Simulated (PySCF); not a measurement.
Gas-phase reaction: 2 C₃H₄ (allene) + 3 CH₃OH = 3 CH₃CHO (ethanal) + C₃H₈

Method: PySCF energies plus ideal-gas RRHO corrections (1 bar). 'Table' is the NASA 1993 thermochemical table (part measured, part estimated). † marks an energy on the PBE0/def2-TZVP geometry and frequencies; other levels use their own. CCSD(T) freezes the core. 6-31G* has spherical d functions here. All species are closed-shell singlets. CCSD(T) isn't extrapolated to the basis-set limit; its ΔH°(298 K) is -453.3 kJ in def2-SVP and -386.2 kJ in def2-TZVPP. The harmonic model lacks anharmonicity and excited electronic states, which grow with temperature; levels with a mode under 35 cm⁻¹ are left out. Internal rotation in CH₃OH, CH₃CHO (ethanal), C₃H₈ is treated as a harmonic vibration of one conformer, which makes the entropy rough.

| level | ΔH°(298 K), kJ | minus table | ΔG°(1400 K), kJ |
|---|---|---|---|
| table | -382.3 | - | -178.8 |
| BLYP/def2-TZVP† | -356.0 | 26.3 | -149.3 |
| CCSD(T)/def2-SVP† | -453.3 | -71.0 | -246.6 |
| CCSD(T)/def2-TZVPP† | -386.2 | -3.9 | -179.6 |
| HF/6-31G* | -474.6 | -92.3 | -272.6 |
| PBE/def2-TZVP† | -390.2 | -7.9 | -183.5 |
| r2SCAN/def2-TZVP† | -398.5 | -16.2 | -191.8 |
| LDA/def2-TZVP† | -410.4 | -28.1 | -203.8 |
| ωB97X-V/def2-TZVP† | -421.6 | -39.3 | -214.9 |
